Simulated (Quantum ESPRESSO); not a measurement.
## CrFe7: parallel and opposed starts

Aim: find out which collinear order of CrFe7 costs least.

Calculated with Quantum ESPRESSO 7.5; PBE; plane waves with GBRV 1.5 PBE potentials, no spin-orbit coupling.

## Step 1: Set-up

Symmetry: P4/mmm, No. 123, tetragonal system. The conventional cell has a = 5.737 Å, b = 5.737 Å, c = 2.868 Å, α = 90.00°, β = 90.00°, γ = 90.00°. Fe has 6 Fe at 2.48 Å and 2 Cr at 2.48 Å nearest. Nearest to Fe lie 8 Fe at 2.48 Å. Fe has 8 Fe at 2.48 Å nearest. Nearest to Cr lie 8 Fe at 2.48 Å. Farther neighbours are not listed.

The cell was typed by rule, not taken from a database of measured structures.

## Step 2: Run 1 (ferro ++++++++)

The signs are those of the starting moments on the seeded atoms, the atoms that are given a moment.

Input file pw.in:

```
&CONTROL
  calculation = 'scf'
  prefix = 'pwscf'
  outdir = './tmp'
  pseudo_dir = './pseudo'
  disk_io = 'nowf'
/
&SYSTEM
  ibrav = 0
  celldm(1) = 8
  nat = 8
  ntyp = 2
  ecutwfc = 40
  ecutrho = 280
  nbnd = 88
  occupations = 'smearing'
  smearing = 'fd'
  degauss = 0.00367493
  nspin = 2
  starting_magnetization(1) = 0.1562
  starting_magnetization(2) = 0.2143
/
&ELECTRONS
  conv_thr = 1.6d-08
  electron_maxstep = 150
  mixing_beta = 0.3
/
ATOMIC_SPECIES
Fe     55.8450 fe_pbe_v1.5.uspp.F.UPF
Cr     51.9961 cr_pbe_v1.5.uspp.F.UPF
CELL_PARAMETERS alat
   1.3551107931809    0.0000000000000    0.0000000000000
   0.0000000000000    1.3551107931809    0.0000000000000
   0.0000000000000    0.0000000000000    0.6775553965904
ATOMIC_POSITIONS crystal
Fe      0.0000000000    0.0000000000    0.0000000000
Fe      0.2500000000    0.2500000000    0.5000000000
Fe      0.0000000000    0.5000000000    0.0000000000
Fe      0.2500000000    0.7500000000    0.5000000000
Fe      0.5000000000    0.0000000000    0.0000000000
Cr      0.7500000000    0.2500000000    0.5000000000
Fe      0.5000000000    0.5000000000    0.0000000000
Fe      0.7500000000    0.7500000000    0.5000000000
K_POINTS automatic
6 6 11 0 0 0
```

Command:

```
$ OMP_NUM_THREADS=1 mpirun -n 4 pw.x -nk 4 -in pw.in > pw.out
```

The program printed:

```text
Program PWSCF v.7.5 starts

     Message from routine setup:
     using ibrav=0 with symmetry is DISCOURAGED, use correct ibrav instead

     K-points division:     npool     =       4
     Subspace diagonalization in iterative solution of the eigenvalue problem:

     G-vector sticks info
     --------------------
     sticks:   dense  smooth     PW     G-vecs:    dense   smooth      PW
     Sum        2617    1481    457                50429    21701    3645

     Using Slab Decomposition

     bravais-lattice index     =            0
     lattice parameter (alat)  =       8.0000  a.u.
     unit-cell volume          =     637.0366 (a.u.)^3
     number of atoms/cell      =            8
     number of atomic types    =            2
     number of electrons       =       126.00
     number of Kohn-Sham states=           88
     kinetic-energy cutoff     =      40.0000  Ry
     charge density cutoff     =     280.0000  Ry
     scf convergence threshold =      1.6E-08
     mixing beta               =       0.3000
     number of iterations used =            8  plain     mixing
     Exchange-correlation=  SLA  PW   PBX  PBC
                           (   1   4   3   4   0   0   0)

     celldm(1)=   8.000000  celldm(2)=   0.000000  celldm(3)=   0.000000
     celldm(4)=   0.000000  celldm(5)=   0.000000  celldm(6)=   0.000000

     crystal axes: (cart. coord. in units of alat)
               a(1) = (   1.355111   0.000000   0.000000 )
               a(2) = (   0.000000   1.355111   0.000000 )
               a(3) = (   0.000000   0.000000   0.677555 )

     reciprocal axes: (cart. coord. in units 2 pi/alat)
               b(1) = (  0.737947  0.000000  0.000000 )
               b(2) = (  0.000000  0.737947  0.000000 )
               b(3) = (  0.000000  0.000000  1.475894 )

     PseudoPot. # 1 for Fe read from file:
     fe_pbe_v1.5.uspp.F.UPF
     Pseudo is Ultrasoft + core correction, Zval = 16.0
     Generated by new atomic code, or converted to UPF format
     Using radial grid of  861 points,  6 beta functions with:
                l(1) =   0
                l(2) =   0
                l(3) =   1
                l(4) =   1
                l(5) =   2
                l(6) =   2
     Q(r) pseudized with  8 coefficients,  rinner =    1.000   1.000   1.000
                                                       1.000   1.000

     PseudoPot. # 2 for Cr read from file:
     cr_pbe_v1.5.uspp.F.UPF
     Pseudo is Ultrasoft + core correction, Zval = 14.0
     Generated by new atomic code, or converted to UPF format
     Using radial grid of  857 points,  6 beta functions with:
                l(1) =   0
                l(2) =   0
                l(3) =   1
                l(4) =   1
                l(5) =   2
                l(6) =   2
     Q(r) pseudized with  8 coefficients,  rinner =    0.950   0.950   0.950
                                                       0.950   0.950

     atomic species   valence    mass     pseudopotential
     Fe               16.00    55.84500     Fe( 1.00)
     Cr               14.00    51.99610     Cr( 1.00)

     Starting magnetic structure
     atomic species   magnetization
     Fe              0.156
     Cr              0.214

     16 Sym. Ops., with inversion, found (12 have fractional translation)

   Cartesian axes

     site n.     atom                  positions (alat units)
         1        Fe     tau(   1) = (   0.0000000   0.0000000   0.0000000  )
         2        Fe     tau(   2) = (   0.3387777   0.3387777   0.3387777  )
         3        Fe     tau(   3) = (   0.0000000   0.6775554   0.0000000  )
         4        Fe     tau(   4) = (   0.3387777   1.0163331   0.3387777  )
         5        Fe     tau(   5) = (   0.6775554   0.0000000   0.0000000  )
         6        Cr     tau(   6) = (   1.0163331   0.3387777   0.3387777  )
         7        Fe     tau(   7) = (   0.6775554   0.6775554   0.0000000  )
         8        Fe     tau(   8) = (   1.0163331   1.0163331   0.3387777  )

     number of k points=    60  Fermi-Dirac smearing, width (Ry)=  0.0037
                       cart. coord. in units 2pi/alat
        k(    1) = (   0.0000000   0.0000000   0.0000000), wk =   0.0025253
        k(    2) = (   0.0000000   0.0000000   0.1341722), wk =   0.0050505
        k(    3) = (   0.0000000   0.0000000   0.2683444), wk =   0.0050505
        k(    4) = (   0.0000000   0.0000000   0.4025166), wk =   0.0050505
        k(    5) = (   0.0000000   0.0000000   0.5366888), wk =   0.0050505
        [... 55 further k-points ...]

     Dense  grid:    50429 G-vectors     FFT dimensions: (  60,  60,  30)

     Smooth grid:    21701 G-vectors     FFT dimensions: (  48,  48,  24)

     Check: negative core charge=   -0.000060
     Generating pointlists ...
     new r_m :   0.2420 (alat units)  1.9364 (a.u.) for type    1
     new r_m :   0.2420 (alat units)  1.9364 (a.u.) for type    2

     Initial potential from superposition of free atoms

     starting charge     117.9999, renormalised to     126.0000

     negative rho (up, down):  1.221E-03 7.894E-04
     Starting wfcs are  101 randomized atomic wfcs

     Self-consistent Calculation

     iteration #  1     ecut=    40.00 Ry     beta= 0.30
     Davidson diagonalization with overlap
     ethr =  1.00E-02,  avg # of iterations =  2.6

     negative rho (up, down):  1.069E-03 1.073E-03

     total energy              =   -1923.83691249 Ry
     estimated scf accuracy    <      19.62267518 Ry

     total magnetization       =    13.44 Bohr mag/cell
     absolute magnetization    =    13.47 Bohr mag/cell

     iteration #  2     ecut=    40.00 Ry     beta= 0.30
     Davidson diagonalization with overlap
     ethr =  1.00E-02,  avg # of iterations =  2.0

     negative rho (up, down):  1.239E-03 1.242E-03

     total energy              =   -1923.56274974 Ry
     estimated scf accuracy    <      28.37168465 Ry

     total magnetization       =    13.86 Bohr mag/cell
     absolute magnetization    =    14.18 Bohr mag/cell

     iteration #  3     ecut=    40.00 Ry     beta= 0.30
     Davidson diagonalization with overlap
     ethr =  1.00E-02,  avg # of iterations =  2.0

     negative rho (up, down):  1.034E-03 1.114E-03

     total energy              =   -1924.86620594 Ry
     estimated scf accuracy    <      61.33561870 Ry

     total magnetization       =     9.38 Bohr mag/cell
     absolute magnetization    =     9.75 Bohr mag/cell

     [... further iterations left out ...]

     iteration # 23     ecut=    40.00 Ry     beta= 0.30
     Davidson diagonalization with overlap
     ethr =  1.46E-09,  avg # of iterations =  1.1

     negative rho (up, down):  1.707E-03 2.688E-04

     total energy              =   -1927.92030794 Ry
     estimated scf accuracy    <       0.00000030 Ry

     total magnetization       =    14.62 Bohr mag/cell
     absolute magnetization    =    19.14 Bohr mag/cell

     iteration # 24     ecut=    40.00 Ry     beta= 0.30
     Davidson diagonalization with overlap
     ethr =  2.36E-10,  avg # of iterations =  2.0

     negative rho (up, down):  1.708E-03 2.679E-04

     total energy              =   -1927.92030800 Ry
     estimated scf accuracy    <       0.00000013 Ry

     total magnetization       =    14.62 Bohr mag/cell
     absolute magnetization    =    19.14 Bohr mag/cell

     iteration # 25     ecut=    40.00 Ry     beta= 0.30
     Davidson diagonalization with overlap
     ethr =  1.01E-10,  avg # of iterations =  2.1

     negative rho (up, down):  1.707E-03 2.688E-04

     total energy              =   -1927.92030807 Ry
     estimated scf accuracy    <       0.00000010 Ry

     total magnetization       =    14.62 Bohr mag/cell
     absolute magnetization    =    19.14 Bohr mag/cell

     iteration # 26     ecut=    40.00 Ry     beta= 0.30
     Davidson diagonalization with overlap
     ethr =  8.21E-11,  avg # of iterations =  2.0

     negative rho (up, down):  1.707E-03 2.688E-04

     Magnetic moment per site  (integrated on atomic sphere of radius R)
     atom   1 (R=0.242)  charge= 14.4385  magn=  2.2965
     atom   2 (R=0.242)  charge= 14.4252  magn=  2.4567
     atom   3 (R=0.242)  charge= 14.4385  magn=  2.2965
     atom   4 (R=0.242)  charge= 14.4175  magn=  2.6751
     atom   5 (R=0.242)  charge= 14.4385  magn=  2.2965
     atom   6 (R=0.242)  charge= 12.1378  magn= -1.6314
     atom   7 (R=0.242)  charge= 14.4385  magn=  2.2965
     atom   8 (R=0.242)  charge= 14.4252  magn=  2.4567

     End of self-consistent calculation

     Number of k-points >= 100: set verbosity='high' to print the bands.

     the Fermi energy is    17.8512 ev

!    total energy              =   -1927.92030811 Ry
     estimated scf accuracy    <       0.00000001 Ry
     smearing contrib. (-TS)   =      -0.00253852 Ry
     internal energy E=F+TS    =   -1927.91776960 Ry

     The total energy is F=E-TS. E is the sum of the following terms:
     one-electron contribution =    -879.88520164 Ry
     hartree contribution      =     512.03804459 Ry
     xc contribution           =    -226.94979693 Ry
     ewald contribution        =   -1333.12081562 Ry

     total magnetization       =    14.62 Bohr mag/cell
     absolute magnetization    =    19.14 Bohr mag/cell

     convergence has been achieved in  26 iterations

=------------------------------------------------------------------------------=
   JOB DONE.
=------------------------------------------------------------------------------=
```

The job ended after 5.1 min (4 MPI ranks of Arm Neoverse V2, shared host; peak memory 0.92 GiB; 20 min of CPU time).

Spin moment in the atom's sphere by atom:

```tsv
atom	spin moment in the atom's sphere (μB)
Fe1	2.30
Fe2	2.46
Fe3	2.30
Fe4	2.68
Fe5	2.30
Cr6	-1.63
Fe7	2.30
Fe8	2.46
```

Read from the output:

```
smearing term TS       : 0.03454 eV
magnetization          : 14.62 μB
absolute magnetization : 19.14 μB
final state            : ferrimagnetic
```

The typed signs were not kept.

Spin density in the ab plane at fractional z = 0.500, with atoms of Fe and Cr within 0.2 Å of it.

Ten even steps from '0' (-1.8 e/Å³) to '9' (4.9 e/Å³), each cell a mean:
```
2222222222222222
2223322222233222
2234532222345322
2237953222379532
2236743222367432
2223332222233322
2222222222222222
2222222222222222
2222222222222222
2223322222222222
2234532222211122
2237953222200122
2236743222200122
2223332222222222
2222222222222222
2222222222222222
```
Columns run along a (5.7 Å), rows up along b (5.7 Å). Atoms in or near the plane, at fractional coordinates: Fe at (0.25, 0.25), Fe at (0.25, 0.75), Cr at (0.75, 0.25), Fe at (0.75, 0.75).

Valence density in the ab plane at fractional z = 0.500, with atoms of Fe and Cr within 0.2 Å of it. It is the smooth field of the valence electrons, not physical close to the nuclei.

Values in e/Å³, 16 rows by 16 columns, each cell a mean:
```
 0  0  0  0  0  0  0  0  0  0  0  0  0  0  0  0
 0  0  0  1  1  1  0  0  0  0  0  1  1  1  0  0
 0  0  1  7 11  4  1  0  0  0  1  7 11  4  1  0
 0  0  3 18 22 11  1  0  0  0  3 18 22 11  1  0
 0  0  2 13 18  7  1  0  0  0  2 13 18  7  1  0
 0  0  1  2  3  1  0  0  0  0  1  2  3  1  0  0
 0  0  0  0  0  0  0  0  0  0  0  0  0  0  0  0
 0  0  0  0  0  0  0  0  0  0  0  0  0  0  0  0
 0  0  0  0  0  0  0  0  0  0  0  0  0  0  0  0
 0  0  0  1  1  1  0  0  0  0  0  1  1  1  0  0
 0  0  1  7 11  4  1  0  0  0  1  6  9  4  1  0
 0  0  3 18 22 11  1  0  0  0  3 12 11  9  1  0
 0  0  2 13 18  7  1  0  0  0  2 10 12  6  1  0
 0  0  1  2  3  1  0  0  0  0  1  2  3  1  0  0
 0  0  0  0  0  0  0  0  0  0  0  0  0  0  0  0
 0  0  0  0  0  0  0  0  0  0  0  0  0  0  0  0
```
Columns run along a (5.7 Å), rows up along b (5.7 Å). Atoms in or near the plane, at fractional coordinates: Fe at (0.25, 0.25), Fe at (0.25, 0.75), Cr at (0.75, 0.25), Fe at (0.75, 0.75).

[end of part 1 of 2]

[Logs and program files are shortened in this print: banners, set-up blocks, solver, clock and traceback lines can be left out without a mark of their own.]

[Logs are printed without paths, hosts, clocks, repeated set-up lines and the standing remarks that a program may print on its own settings, such as how far it seeks lower states.]

[Hosts, paths, dates, database ids (printed as entryN), source tags and the programs' standing remarks are cut or masked in the printed files.]

[Where a cell is said to come from a database of computed structures, the database is the Materials Project.]
